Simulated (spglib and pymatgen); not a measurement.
## TbGeRu: a form to analyse

Space group Pnma (No. 62); a = 7.0622 Å, b = 4.4484 Å, c = 7.1369 Å, α = β = γ = 90.00°

| atom | site | symmetry | x | y | z |
|---|---|---|---|---|---|
| Tb | 4c | .m. | 0.0192 | 0.2500 | 0.1911 |
| Ge | 4c | .m. | 0.2000 | 0.2500 | 0.6066 |
| Ru | 4c | .m. | 0.1528 | 0.7500 | 0.4351 |

Question: Compute the powder pattern for Cu Kα radiation (λ = 1.54184 Å).

Answer: Simulated powder pattern, Cu Kα, λ = 1.54184 Å (kinematic, ideal powder, no thermal factors, no anomalous dispersion; the 30 strongest lines at most, above 1 %, up to 2θ = 90°):

```csv
2θ (°),I/Imax (%),hkl
23.57,12,(011)
25.22,4.7,(200)
28.20,4.9,(201)
34.64,78,(112)
34.79,100,(211)
35.77,28,(202)
39.99,21,(103)
40.34,32,(301)
40.56,49,(020)
41.30,11,(212)
43.12,40,(013)
45.40,7.8,(311)
54.87,5.6,(303)
55.18,16,(222)
57.13,5.0,(114)
57.64,13,(411)
58.27,14,(123)
58.31,6.8,(402)
58.54,21,(321)
66.87,7.8,(105)
69.39,26,(314)
69.99,9.9,(132)
70.08,13,(231)
70.41,5.3,(323)
73.44,6.8,(422)
75.48,7.6,(512)
75.56,7.3,(033)
81.23,9.1,(125)
85.30,5.1,(610)
87.77,5.3,(040)
```

The structure is the DFT-relaxed one (GGA, GGA+U or r2SCAN) of Materials Project entry mp-21310. Analysis: spglib and pymatgen, 0.01 Å.
